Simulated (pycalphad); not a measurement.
Computed with pycalphad from the COST 507 light-alloy database (1999), at 1 atm. The database dates from 1999; later assessments differ in places, in temperatures and in the compounds included. Amounts are mole fractions of atoms.

### Question
Give the equilibrium state of Al-6.559Fe (wt.%) at 650 K.

### Answer
```
T = 650.00 K, P = 101325 Pa, N = 1 mol of atoms
G = -25874 J/mol, H = 5395 J/mol, S = 48.11 J/(mol K)  (SER reference)
chemical potentials (J/mol): Al -22376, Fe -129030
phase             fraction      x(Al)      x(Fe)
FCC_A1              0.8609     1.0000   3.66e-06
AL13FE4             0.1391     0.7643     0.2357
```

### Question
Give the equilibrium state of Al-6.559Fe (wt.%) at 1025 K.

### Answer
```
T = 1025.00 K, P = 101325 Pa, N = 1 mol of atoms
G = -47790 J/mol, H = 27903 J/mol, S = 73.85 J/(mol K)  (SER reference)
chemical potentials (J/mol): Al -44733, Fe -137933
phase             fraction      x(Al)      x(Fe)
LIQUID              0.9443     0.9793     0.0207
AL13FE4             0.0557     0.7617     0.2383
```

Database names, with the compositions (at.%) that they take in these runs: AL13FE4: Al 76 Fe 24. FCC_A1 is fcc.
